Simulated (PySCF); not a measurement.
PySCF input file for dichlorodifluoromethane cation (CCl2F2), SMILES FC(F)(Cl)Cl (connectivity only; charge and spin as stated), charge +1, multiplicity 2, IEF-PCM-M06-2X/def2-SVP. Geometry optimised at B3LYP-D3(BJ)/def2-SVP. The spin state was assumed, not searched.

```python
import numpy as np
from pyscf import gto, scf, dft
from pyscf.solvent import pcm

mol = gto.M(
    atom='''
    F    -0.00000000    1.07306412   -1.23193724
    C    -0.00000000   -0.00000000   -0.52757706
    F    -0.00000000   -1.07306412   -1.23193723
    Cl   -1.31621900    0.00000000    0.74530390
    Cl    1.31621901    0.00000000    0.74530390
    ''',
    basis='def2-SVP',
    charge=1,
    spin=1,
    max_memory=1600,
    verbose=3,
)
mf = dft.UKS(mol, xc='m06-2x').density_fit(auxbasis='def2-universal-jkfit')
mf.grids.level = 4
mf.conv_tol = 1e-9
mf.max_cycle = 100
mf.kernel()
fine, coarse = mf.grids, dft.Grids(mol).set(level=1).build(with_non0tab=True)
for _ in range(3):  # follow internal instabilities
    mf.grids = coarse
    mo, _, stable, _ = mf.stability(return_status=True, nroots=4)
    mf.grids = fine
    if stable:
        break
    mf.kernel(mf.make_rdm1(mo, mf.mo_occ))
res = {}
for name, eps in {'water': 78.355, 'ethanol': 24.852, '2-propanol': 19.264}.items():
    s = mf.PCM()
    s.with_solvent.method, s.with_solvent.eps, s.with_solvent.lebedev_order = 'IEF-PCM', eps, 29
    s.kernel(mf.make_rdm1())
    res[name] = (s.e_tot, eps, s.dip_moment(), s.mo_energy, s.converged)
    print(f'{name}: electrostatic solvation free energy {(s.e_tot - mf.e_tot) * 627.509474:.3f} kcal/mol')
```

It prints:

```

WARN: HOMO -0.336085389338171 >= LUMO -0.336085389338166

converged SCF energy = -1157.16662122842  <S^2> = 0.75476711  2S+1 = 2.0047614
<class 'pyscf.df.df_jk.DFUKS'> wavefunction is stable in the internal stability analysis

WARN: PCM is an experimental feature. It is still in testing.
Features and APIs may be changed in the future.

converged SCF energy = -1157.26252411195  <S^2> = 0.75475301  2S+1 = 2.0047474

WARN: System has nonzero charge 1; the dipole moment is origin-dependent.
Location of origin: [0. 0. 0.]

Dipole moment(X, Y, Z, Debye):  0.00000, -0.00000,  1.57551
water: electrostatic solvation free energy -60.180 kcal/mol

WARN: PCM is an experimental feature. It is still in testing.
Features and APIs may be changed in the future.

converged SCF energy = -1157.25974777367  <S^2> = 0.75475394  2S+1 = 2.0047483

WARN: System has nonzero charge 1; the dipole moment is origin-dependent.
Location of origin: [0. 0. 0.]

Dipole moment(X, Y, Z, Debye):  0.00000, -0.00000,  1.57091
ethanol: electrostatic solvation free energy -58.438 kcal/mol

WARN: PCM is an experimental feature. It is still in testing.
Features and APIs may be changed in the future.

converged SCF energy = -1157.25857192653  <S^2> = 0.75475432  2S+1 = 2.0047487

WARN: System has nonzero charge 1; the dipole moment is origin-dependent.
Location of origin: [0. 0. 0.]

Dipole moment(X, Y, Z, Debye):  0.00000, -0.00000,  1.56898
2-propanol: electrostatic solvation free energy -57.700 kcal/mol
```

Self-consistency was reached.

Cost: about 2.2 core-minutes (a rough figure).
